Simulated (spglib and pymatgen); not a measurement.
LuNi4Sn: one structure

LuNi4Sn: cubic, a = 6.9909 Å, b = 6.9909 Å, c = 6.9909 Å, α = 90.00°, β = 90.00°, γ = 90.00°.

Problem. Compute d for (3 2 -2) and (302) and their interplanar angle.

Solution. d(3 2 -2) = 1.696 Å, d(302) = 1.939 Å, angle between normals 70.3°; both lie in the zone [2 -6 -3].

Problem. Give the spacings of the planes (3 2 -1) and (331) and the angle between them.

Solution. d(3 2 -1) = 1.868 Å, d(331) = 1.604 Å, angle between normals 30.9°; both lie in the zone [5 -6 3].

Problem. Give the spacings of the planes (0 1 -1) and (301) and the angle between them.

Solution. d(0 1 -1) = 4.943 Å, d(301) = 2.211 Å, angle between normals 102.9°; both lie in the zone [1 -3 -3].

Coordinates from mp-568552 of the Materials Project (computed, not measured). (spglib and pymatgen; tolerance 0.01 Å.)
